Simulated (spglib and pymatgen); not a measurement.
## CaZrF6 in Fm-3m

Space group Fm-3m (No. 225); a = b = c = 8.5367 Å, α = β = γ = 90.00°

```csv
atom,site,symmetry,x,y,z
Ca,4b,m-3m,0.5000,0.5000,0.5000
Zr,4a,m-3m,0.0000,0.0000,0.0000
F,24e,4m.m,0.0000,0.0000,0.2362
```

Q: Decompose the zone-centre vibrations into irreducible representations and say which are IR or Raman active.

A: Point group m-3m, 8 atoms in the primitive cell, 24 modes. Γ = A1g + Eg + T1g + T2g + 4T1u + T2u. Acoustic: T1u. IR active: 3T1u. Raman active: A1g + Eg + T2g. Silent: T1g + T2u. (Labels as in phonopy's character tables, standard setting.)

Coordinates from mp-1025456 of the Materials Project (computed, not measured). (spglib and pymatgen; tolerance 0.01 Å.)
